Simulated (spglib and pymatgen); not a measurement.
## NaSb$_{3}$O$_{8}$ structure problem

```cif
data_Na2O16Sb6
_chemical_formula_sum 'Na2 Sb6 O16'
_space_group_name_H-M_alt 'P21/c'
_space_group_IT_number 14
_space_group_name_Hall '-P 2ybc'
_cell_length_a 5.68430
_cell_length_b 4.79965
_cell_length_c 10.51125
_cell_angle_alpha 90.000
_cell_angle_beta 97.382
_cell_angle_gamma 90.000
loop_
_atom_site_label
_atom_site_type_symbol
_atom_site_symmetry_multiplicity
_atom_site_Wyckoff_symbol
_atom_site_fract_x
_atom_site_fract_y
_atom_site_fract_z
_atom_site_occupancy
Na1 Na 2 a 0.00000 0.00000 0.00000 1
Sb1 Sb 2 d 0.50000 0.00000 0.50000 1
Sb2 Sb 4 e 0.24125 0.47911 0.25009 1
O1 O 4 e 0.29703 0.29218 0.41542 1
O2 O 4 e 0.23420 0.64964 0.07986 1
O3 O 4 e 0.51782 0.27729 0.17318 1
O4 O 4 e 0.00160 0.20566 0.18546 1
```

Question: Treat the ions as point charges Na +1, Sb +5, O -2: what are the Madelung potentials and the lattice sum per formula unit?

Answer: Ewald energy -598.17 eV per NaSb3O8 (-57715 kJ/mol). Potentials: Na (2a) -19.22 V, Sb (2d) -50.63 V, Sb (4e) -51.17 V, O (4e at 0.297, 0.292, 0.415) 25.40 V, O (4e at 0.234, 0.650, 0.080) 24.60 V, O (4e at 0.518, 0.277, 0.173) 28.12 V, O (4e at 0.002, 0.206, 0.185) 24.94 V (zero of potential: the cell average). This is the point-charge term alone, without repulsion, polarisation or covalency.

Structure: Materials Project mp-753000, relaxed with DFT. Analysis: spglib and pymatgen, 0.01 Å.
